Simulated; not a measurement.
Isomers of CH4BBrO, B3LYP-D3(BJ)/def2-TZVP minima from an xTB search, which can miss the lowest.
Isomer 1, SMILES CB(O)Br (charge 0, multiplicity 1):
```xyz
8

C     -1.0481     0.1000    -0.0218
B      0.5056     0.0246     0.0085
O      1.1642    -1.1485     0.0601
Br     1.5664     1.6833    -0.0297
H     -1.3900     0.6169    -0.9221
H     -1.5016    -0.8914     0.0081
H     -1.4215     0.6843     0.8230
H      2.1250    -1.0692     0.0740
```
Isomer 2, SMILES COBBr (charge 0, multiplicity 1):
```xyz
8

C     -1.11682    -0.13100     0.11285
O      0.01561     0.69331     0.39035
B      1.29629     0.42606     0.15520
Br     1.91248    -1.23742    -0.66054
H     -1.62710    -0.32914     1.05429
H     -0.82208    -1.06838    -0.35575
H     -1.78133     0.42370    -0.54788
H      2.12295     1.22287     0.44713
```

Frozen-core correlation. Filled d and f shells under p-block atoms count as core. MP2 and its Hartree–Fock in cc-pVQZ are density fitted.

Programs: an electronic-structure code with Gaussian orbitals.

The energy of isomer 2 above isomer 1 is E(isomer 2) − E(isomer 1). Total energies (hartree):

```
level                 isomer 2       isomer 1
---------------  -------------  -------------
HF/cc-pVTZ       -2712.3349421  -2712.3712299
MP2/cc-pVTZ      -2713.0069775  -2713.0480890
HF/cc-pVQZ       -2712.3477095  -2712.3840187
MP2/cc-pVQZ      -2713.0736867  -2713.1152651
CCSD(T)/cc-pVTZ  -2713.0697581  -2713.1088139
```

Q: Work out the energy of isomer 2 above isomer 1 at the basis-set limit: extrapolate the MP2 correlation part as X⁻³, take Hartree–Fock from the larger set, and add the CCSD(T) − MP2 difference of cc-pVTZ.

A: 
1. Differences (1 hartree = 627.509 kcal/mol): HF/cc-pVTZ 22.771; MP2/cc-pVTZ 25.798; HF/cc-pVQZ 22.784; MP2/cc-pVQZ 26.091; CCSD(T)/cc-pVTZ 24.508.
2. Correlation parts, MP2 less HF: 3.027 in cc-pVTZ (X = 3), 3.306 in cc-pVQZ (X = 4).
3. Limit (4³·(3.306) − 3³·(3.027))/(4³ − 3³) = 3.510; with HF/cc-pVQZ it gives 26.295.
4. CCSD(T) less MP2 in cc-pVTZ: -1.290.
Result: 25.00 kcal/mol, against 25.80 at MP2/cc-pVTZ. It is an estimate of this method's limit, not of the exact value.
